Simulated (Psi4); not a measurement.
Calculation: Psi4 with SAPT0/jun-cc-pVDZ, frozen core.

Psi4 input:

```
molecule {
0 1
O 1.15971704 -0.00094932 0.00000000
C -0.00000057 0.00000000 -0.00000000
O -1.15971647 0.00094932 -0.00000000
--
0 1
C 1.15687803 0.08599528 -3.29015511
O 0.78761950 1.27898524 -2.61270082
H 1.67444581 0.28970535 -4.23414988
H 0.23411607 -0.44756684 -3.51330977
H 1.78904340 -0.56166669 -2.67256860
H 1.58540594 1.77339556 -2.40118218
units angstrom
symmetry c1
no_reorient
no_com
}
set basis jun-cc-pvdz
set scf_type df
set freeze_core true
energy('sapt0')
```

Part of the output:

```
    SAPT Results
  --------------------------------------------------------------------------------------------------------
    Electrostatics                 -5.56737938 [mEh]      -3.49358330 [kcal/mol]     -14.61715255 [kJ/mol]
      Elst10,r                     -5.56737938 [mEh]      -3.49358330 [kcal/mol]     -14.61715255 [kJ/mol]

    Exchange                        5.48037712 [mEh]       3.43898856 [kcal/mol]      14.38872814 [kJ/mol]
      Exch10                        5.48037712 [mEh]       3.43898856 [kcal/mol]      14.38872814 [kJ/mol]
      Exch10(S^2)                   5.46646178 [mEh]       3.43025655 [kcal/mol]      14.35219343 [kJ/mol]

    Induction                      -0.59921791 [mEh]      -0.37601491 [kcal/mol]      -1.57324640 [kJ/mol]
      Ind20,r                      -2.28467127 [mEh]      -1.43365287 [kcal/mol]      -5.99840359 [kJ/mol]
      Exch-Ind20,r                  1.85300602 [mEh]       1.16277883 [kcal/mol]       4.86506663 [kJ/mol]
      delta HF,r (2)               -0.16755266 [mEh]      -0.10514088 [kcal/mol]      -0.43990944 [kJ/mol]

    Dispersion                     -2.35452085 [mEh]      -1.47748414 [kcal/mol]      -6.18179363 [kJ/mol]
      Disp20                       -2.72662133 [mEh]      -1.71098072 [kcal/mol]      -7.15874332 [kJ/mol]
      Exch-Disp20                   0.37210049 [mEh]       0.23349658 [kcal/mol]       0.97694969 [kJ/mol]
      Disp20 (SS)                  -1.36331067 [mEh]      -0.85549036 [kcal/mol]      -3.57937166 [kJ/mol]
      Disp20 (OS)                  -1.36331067 [mEh]      -0.85549036 [kcal/mol]      -3.57937166 [kJ/mol]
      Exch-Disp20 (SS)              0.20512625 [mEh]       0.12871866 [kcal/mol]       0.53855889 [kJ/mol]
      Exch-Disp20 (OS)              0.16697424 [mEh]       0.10477792 [kcal/mol]       0.43839080 [kJ/mol]

  Total HF                         -0.68622017 [mEh]      -0.43060966 [kcal/mol]      -1.80167081 [kJ/mol]
  Total SAPT0                      -3.04074102 [mEh]      -1.90809380 [kcal/mol]      -7.98346444 [kJ/mol]
```
